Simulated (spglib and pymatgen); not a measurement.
KEu$_{2}$Cd$_{2}$Sb$_{3}$: orthorhombic, a = 12.6591 Å, b = 4.8790 Å, c = 16.2958 Å, α = 90.00°, β = 90.00°, γ = 90.00°.

**Question.** Give the spacings of the planes (1 3 -1) and (-2 1 2) and the angle between them.

**Answer.** d(1 3 -1) = 1.605 Å, d(-2 1 2) = 3.491 Å, angle between normals 53.5°; both lie in the zone [101].

**Question.** Give the spacings of the planes (0 1 -1) and (112) and the angle between them.

**Answer.** d(0 1 -1) = 4.674 Å, d(112) = 3.974 Å, angle between normals 50.2°; both lie in the zone [3 -1 -1].

**Question.** Compute d for (-1 -2 3) and (1 3 -2) and their interplanar angle.

**Answer.** d(-1 -2 3) = 2.192 Å, d(1 3 -2) = 1.582 Å, angle between normals 166.9°; both lie in the zone [-5 1 -1].

Structure: Materials Project mp-1204226, relaxed with DFT. Analysis: spglib and pymatgen, 0.01 Å.
